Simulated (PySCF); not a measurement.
Gas-phase reaction: In₂O + 4 F ⇌ 2 InF + F₂O

Computed with PySCF and rigid-rotor harmonic-oscillator thermochemistry at 1 bar. † marks an energy on the PBE0/def2-TZVP geometry and frequencies; other levels use their own. CCSD(T) freezes the core. Open shells (unrestricted): F (multiplicity 2, electronic degeneracy 6); the rest are closed-shell singlets. Spin-orbit splitting is ignored; it lowers the true energy and changes the entropy of F. B3LYP is the form with VWN-RPA correlation. In: scalar-relativistic def2 core potential, no spin-orbit coupling. CCSD(T) isn't extrapolated to the basis-set limit; its ΔH°(298 K) is -556.5 kJ in def2-SVP and -630.3 kJ in def2-TZVPP. The harmonic model lacks anharmonicity and excited electronic states, which grow with temperature; levels with a mode under 35 cm⁻¹ are left out. Soft modes under 120 cm⁻¹ make the harmonic entropy rough for In₂O. Warning, large T1 diagnostic: In₂O (CCSD(T)/def2-TZVPP†).

ΔH° and ΔS° at 298 K: B3LYP/def2-TZVP† -692 kJ, -228 J/K; CCSD(T)/def2-TZVPP† -630 kJ, -228 J/K; M06-2X/def2-TZVP† -668 kJ, -228 J/K; PBE0/def2-SVP† -659 kJ, -228 J/K; PBE0/def2-TZVP -674 kJ, -228 J/K; ωB97M-V/def2-TZVP† -692 kJ, -228 J/K.

Problem. With the heat capacities included, give log10 K (1 bar) at 500, 1000, 1600, 2000, 2500 K from B3LYP/def2-TZVP†, CCSD(T)/def2-TZVPP†, M06-2X/def2-TZVP†, PBE0/def2-SVP†, PBE0/def2-TZVP, ωB97M-V/def2-TZVP†.

Solution. 
```tsv
T (K)	B3LYP/def2-TZVP†	CCSD(T)/def2-TZVPP†	M06-2X/def2-TZVP†	PBE0/def2-SVP†	PBE0/def2-TZVP	ωB97M-V/def2-TZVP†
500	60.2	53.8	57.7	56.8	58.4	60.2
1000	23.6	20.4	22.3	21.9	22.7	23.6
1600	9.7	7.7	8.9	8.6	9.1	9.7
2000	5.0	3.4	4.4	4.2	4.6	5.0
2500	1.2	-0.1	0.7	0.5	0.9	1.2
```
